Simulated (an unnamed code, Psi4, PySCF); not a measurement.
C4H10Se, charge -1, doublet, at the geometry of the source list (a state made from the parent by changing its charge; the spin is typed, not shown lowest) (in this run its highest filled SCF level lies above zero, so its values depend strongly on the basis, on diffuse functions most of all). Base run: B3LYP/STO-3G run with PySCF.

PySCF was given this input:
```python
from pyscf import gto, scf, dft

mol = gto.Mole()
mol.atom = '''
    C     2.668700   -0.139400    0.082600
    C     1.207900    0.081300   -0.255700
    Se    0.037500   -0.971000    0.946000
    C    -1.595600    0.126000    0.771000
    C    -2.319600   -0.071700   -0.543900
    H     2.860200    0.119100    1.123000
    H     2.945800   -1.182500   -0.069500
    H     3.298900    0.484600   -0.553200
    H     0.925900    1.128100   -0.117000
    H     0.992500   -0.217700   -1.284200
    H    -1.280900    1.162200    0.904800
    H    -2.223700   -0.164800    1.615500
    H    -2.649900   -1.102400   -0.648600
    H    -1.674100    0.171500   -1.385300
    H    -3.193600    0.576600   -0.585400
'''
mol.basis = 'sto-3g'
mol.charge = -1
mol.spin = 1
mol.verbose = 4
mol.build()

mf = dft.UKS(mol)
mf.xc = 'b3lyp'
mf.kernel()
```

The same geometry, method and basis name were run in the unnamed code and Psi4 and PySCF, at each program's defaults and at the settings that a row names. The base is PySCF at its defaults. Differences at the defaults can come from grids, fitting, cores and function types together.

| code and settings | ΔE vs base (mEh) | basis functions | E (Eh) | SCF cycles |
|---|---|---|---|---|
| PySCF, defaults (exact integrals, its default grid, spherical functions) | 0.000 | 48 | -2531.15525 | 12 |
| Psi4, defaults (density fitting with its default set, its default grid, spherical functions) | -2.479 | 48 | -2531.15773 | 11 |
| unnamed code, defaults (factorised integrals, its default grid, spherical functions) | 0.009 | 48 | -2531.15524 | - |
| PySCF, density fitting with def2-universal-jkfit | -2.517 | 48 | -2531.15777 | 12 |
| PySCF, fine grid | 0.004 | 48 | -2531.15525 | 12 |
| Psi4, exact integrals, spherical functions, fine grid | 0.004 | 48 | -2531.15525 | 13 |
| unnamed code, high accuracy | 0.004 | 48 | -2531.15525 | - |

Open shells are given as the SCF converged; they aren't shown to be the lowest states, and a large step between rows can be another state.
